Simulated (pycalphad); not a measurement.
An equivalent pycalphad script:

```python
from pycalphad import Database, equilibrium, calculate, variables as v
import numpy as np
db = Database('COST507.tdb')
comps = ['SN', 'AL', 'VA']
phases = ['BCT_A5', 'FCC_A1', 'LIQUID']
eq = equilibrium(db, comps, phases, {v.X('AL'): 0.771, v.T: np.arange(1600, 349, -25), v.P: 101325, v.N: 1}, output=['HM', 'SM'])
```

CALPHAD calculation (pycalphad, COST 507 light-alloy database (1999)), 1 atm. These are 1990s assessments: newer ones move some temperatures and phases. Phase fractions are per mole of atoms.

Results at three of the temperatures:

```
T = 1050.00 K, P = 101325 Pa, N = 1 mol of atoms
G = -55955 J/mol, H = 35003 J/mol, S = 86.63 J/(mol K)  (SER reference)
chemical potentials (J/mol): Sn -83929, Al -47646
phase             fraction      x(Sn)      x(Al)
LIQUID              1.0000     0.2290     0.7710
```

```
T = 625.00 K, P = 101325 Pa, N = 1 mol of atoms
G = -24996 J/mol, H = 10906 J/mol, S = 57.44 J/(mol K)  (SER reference)
chemical potentials (J/mol): Sn -37876, Al -21170
phase             fraction      x(Sn)      x(Al)
FCC_A1              0.7526   0.000294     0.9997
LIQUID              0.2474     0.9247     0.0753
```

```
T = 400.00 K, P = 101325 Pa, N = 1 mol of atoms
G = -13817 J/mol, H = 2632 J/mol, S = 41.12 J/(mol K)  (SER reference)
chemical potentials (J/mol): Sn -20911, Al -11710
phase             fraction      x(Sn)      x(Al)
FCC_A1              0.7705   1.76e-06     1.0000
BCT_A5              0.2295     0.9978     0.0022
```

Changes of the phase set, refined by bisection:

```csv
T (°C),phases above,phases below
594.5,liquid,fcc + liquid
228.8,fcc + liquid,bct (Sn) + fcc
```

FCC_A1 is fcc; BCT_A5 is bct (Sn).
